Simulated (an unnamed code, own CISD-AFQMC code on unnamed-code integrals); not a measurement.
BCl, SMILES `[B]Cl` (lower singlet) (charge 0, multiplicity 1). This singlet lies 2.52 eV below the relaxed triplet at the level composite: frozen-core CCSD(T) with HF/cc-pV5Z and the correlation energy extrapolated as X^-3 from cc-pVQZ and cc-pV5Z, plus CCSDT(Q) minus CCSD(T) in cc-pVTZ // B3LYP-D3(BJ)/def2-TZVP (unnamed code).

Cartesian coordinates (Å):
```xyz
2

B      0.8607     0.0000     0.0000
Cl    -0.8607     0.0000     0.0000
```
Charge 0, multiplicity 1.

Frozen-core energies in cc-pVTZ from the unnamed code at a geometry from B3LYP-D3(BJ)/def2-TZVP; the HF reference has <S^2> = 0.00 (restricted, and unstable towards unrestricted orbitals) and the T1 diagnostic is 0.016.

```json
[
 {"level": "HF", "energy (Ha)": "-484.15598", "difference from CCSDT(Q) (mHa)": "304.00"},
 {"level": "MP2", "energy (Ha)": "-484.41548", "difference from CCSDT(Q) (mHa)": "44.50"},
 {"level": "CCSD", "energy (Ha)": "-484.44491", "difference from CCSDT(Q) (mHa)": "15.06"},
 {"level": "CCSD(T)", "energy (Ha)": "-484.45838", "difference from CCSDT(Q) (mHa)": "1.60"},
 {"level": "CCSDT", "energy (Ha)": "-484.45921", "difference from CCSDT(Q) (mHa)": "0.77"},
 {"level": "phaseless AFQMC, CISD trial (own CISD-AFQMC code on the unnamed code integrals; ±0.29 mHa)", "energy (Ha)": "-484.45965", "difference from CCSDT(Q) (mHa)": "0.33"},
 {"level": "CCSDT(Q)", "energy (Ha)": "-484.45997", "difference from CCSDT(Q) (mHa)": "0.00"}
]
```
